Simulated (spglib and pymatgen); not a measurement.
**InCuGeSe4 in I-4**

Space group I-4 (No. 82); a = b = 5.892 Å, c = 10.787 Å, α = β = γ = 90.00°

| atom | site | symmetry | x | y | z |
|---|---|---|---|---|---|
| In | 2c | -4.. | 0.0000 | 0.5000 | 0.2500 |
| Cu | 2d | -4.. | 0.5000 | 0.0000 | 0.2500 |
| Ge | 2b | -4.. | 0.0000 | 0.0000 | 0.5000 |
| Se | 8g | 1 | 0.2640 | 0.2331 | 0.3851 |

All Se atoms are moved by 0.15 Å along [110], the rest is kept.

Give the symmetry of the changed crystal and its independent sites.

Triclinic, point group 1 (order 1, from 4), Pearson symbol aP7. Sites in one of the equivalent settings:

Space group P1 (No. 1); a = b = 5.8922 Å, c = 6.8153 Å, α = β = 115.61°, γ = 90.00°

```tsv
atom	site	symmetry	x	y	z
In	1a	1	0.2500	0.7500	0.5000
Cu	1a	1	0.7500	0.2500	0.5000
Ge	1a	1	0.5000	0.5000	0.0000
Se	1a	1	0.6311	0.6001	0.7702
Se	1a	1	0.8300	0.3329	0.2298
Se	1a	1	0.1031	0.1340	0.7702
Se	1a	1	0.3638	0.8609	0.2298
```

Coordinates from mp-1224210 of the Materials Project (computed, not measured). By spglib and pymatgen, symprec 0.01 Å.
